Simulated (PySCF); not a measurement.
Gas-phase reaction: H₃SiSiCl₃ + 3 SiH₄ = 5 SiH₃ + 3 Cl

Energies from PySCF, thermal terms from the rigid-rotor harmonic-oscillator model, ideal gas at 1 bar. † marks an energy on the PBE0/def2-TZVP geometry and frequencies; other levels use their own. CCSD(T) freezes the core. 6-31G* has spherical d functions here. Open shells (unrestricted): SiH₃ (multiplicity 2), Cl (multiplicity 2); the rest are closed-shell singlets. Spin-orbit splitting is ignored; it lowers the true energy and changes the entropy of Cl. B3LYP is the form with VWN-RPA correlation. H₃SiSiCl₃: computed as isolated molecules; such fragments, hydroxides, amides, oligomers or adducts are transient or little studied in the gas. CCSD(T) isn't extrapolated to the basis-set limit.

| level | ΔH°(298 K), kJ |
|---|---|
| B3LYP/6-31G* | 1569 |
| BLYP/def2-TZVP† | … |
| CCSD(T)/def2-SVP† | 1544 |
| HF/6-31G* | … |
| HF/def2-TZVP† | 1255 |
| M06-2X/def2-TZVP† | 1676 |
| PBE0/def2-QZVP† | … |
| PBE0/def2-TZVP | … |
| LDA/def2-TZVP† | 1899 |
| ωB97M-V/def2-TZVP† | 1739 |

Fill in the missing entries.


- BLYP/def2-TZVP†, ΔH°(298 K), kJ: 1578
- HF/6-31G*, ΔH°(298 K), kJ: 1214
- PBE0/def2-QZVP†, ΔH°(298 K), kJ: 1652
- PBE0/def2-TZVP, ΔH°(298 K), kJ: 1654
